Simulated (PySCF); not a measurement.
Gas-phase reaction: 3 SnO₂ + 2 NF₃ = 3 SnF₂ + 5 O + N₂O

Method: PySCF energies (xtb for GFN2) plus ideal-gas RRHO corrections (1 bar). † marks an energy on the PBE0/def2-TZVP geometry and frequencies; other levels use their own. CCSD(T) freezes the core. Open shells (unrestricted): O (multiplicity 3, electronic degeneracy 9); the rest are closed-shell singlets. GFN2 has no spin-polarisation term. Spin-orbit splitting is ignored; it lowers the true energy and changes the entropy of O. B3LYP is the form with VWN-RPA correlation. Sn: scalar-relativistic def2 core potential, no spin-orbit coupling. SnO₂: computed as isolated molecules; such fragments, hydroxides, amides, oligomers or adducts are transient or little studied in the gas. CCSD(T) isn't extrapolated to the basis-set limit; its ΔH°(298 K) is -381.2 kJ in def2-SVP and -129.4 kJ in def2-TZVPP. The harmonic model lacks anharmonicity and excited electronic states, which grow with temperature; levels with a mode under 35 cm⁻¹ are left out. Warning, large T1 diagnostic: SnO₂ (CCSD(T)/def2-TZVPP†).

ΔH° and ΔS° at 298 K: B3LYP/def2-TZVP† -146 kJ, 587 J/K; CCSD(T)/def2-TZVPP† -129 kJ, 587 J/K; GFN2-xTB 1606 kJ, 584 J/K; M06-2X/def2-TZVP† -172 kJ, 587 J/K.

Question: With the heat capacities included, give log10 K (1 bar) at 500, 1200, 1400, 1600, 2500 K from B3LYP/def2-TZVP†, CCSD(T)/def2-TZVPP†, GFN2-xTB, M06-2X/def2-TZVP†.

Answer: 
| T (K) | B3LYP/def2-TZVP† | CCSD(T)/def2-TZVPP† | GFN2-xTB | M06-2X/def2-TZVP† |
|---|---|---|---|---|
| 500 | 46.1 | 44.4 | -137.1 | 48.8 |
| 1200 | 37.5 | 36.8 | -39.0 | 38.6 |
| 1400 | 36.6 | 36.0 | -29.1 | 37.6 |
| 1600 | 35.9 | 35.4 | -21.6 | 36.8 |
| 2500 | 34.2 | 33.8 | -2.8 | 34.7 |
